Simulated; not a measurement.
C$_{2}$HF$_{4}$, charge +2, quartet, at a GFN2-xTB geometry of the parent state (a state made from the parent by changing its charge; the spin is typed, not shown lowest); SVWN5/STO-3G run with an electronic-structure code.

Here is a job for the program.
Input for the program:
```yaml
crystal:
  periodic: [false, false, false]
  atoms:
    - {symbol: F, position_ang: [1.21847854, -1.25912768, 0.18892919]}
    - {symbol: C, position_ang: [0.71699438, -0.14123909, -0.08720669]}
    - {symbol: F, position_ang: [1.52571455, 0.72625040, -0.50054188]}
    - {symbol: C, position_ang: [-0.77317531, 0.06414834, -0.15981613]}
    - {symbol: F, position_ang: [-1.45496355, -0.71136926, 0.66033986]}
    - {symbol: F, position_ang: [-1.13970605, 1.32584409, -0.04713228]}
    - {symbol: H, position_ang: [-1.00862588, -0.27183330, -1.23221713]}
basis:
  gaussian:
    orbitals: STO-3G
hamiltonian:
  xc: {name: SVWN5}
total_charge: 2
magnetization: {spin_polarized: true, initial_magnetization: 3}
```

Q: Write the output that the program gives for this input, abridged.

A: 
```
Functional definition: SVWN5
455 factors; integrals over basis functions are off by at most 3.7e-5 eV
mean field evaluation 1: about -12653.7124 eV, gradient 1.3e1 eV
mean field evaluation 2: about -12621.1031 eV, gradient 6.1e1 eV
mean field evaluation 4: about -12651.1789 eV, gradient 1.9e1 eV
mean field evaluation 8: about -12655.3376 eV, gradient 1.5e-1 eV
mean field evaluation 16: about -12655.4762 eV, gradient 2.7e-4 eV
mean field evaluation 32: about -12655.4273 eV, gradient 2.5e-2 eV
mean field evaluation 64: about -12655.4936 eV, gradient 1.1e-2 eV
mean field evaluation 96: about -12653.3860 eV, gradient 8.5e-3 eV
mean field evaluation 128: about -12653.7756 eV, gradient 9.8e0 eV
mean field evaluation 160: about -12655.3383 eV, gradient 2.1e-1 eV
mean field evaluation 192: about -12647.9131 eV, gradient 2.2e1 eV
mean field evaluation 224: about -12655.1240 eV, gradient 1.6e0 eV
mean field -12655.49360878 eV, -465.0808119211 hartree, gradient 7.6e-6 eV, S^2 3.751668; 15 other end points of the search recorded, 0 dependent functions left out
reference -12655.49361929 eV, -465.0808123072 hartree; 25, 22 occupied and 6, 9 virtual orbitals, 455 factors
Total energy: -12655.49361929 eV, -465.0808123072 hartree
```
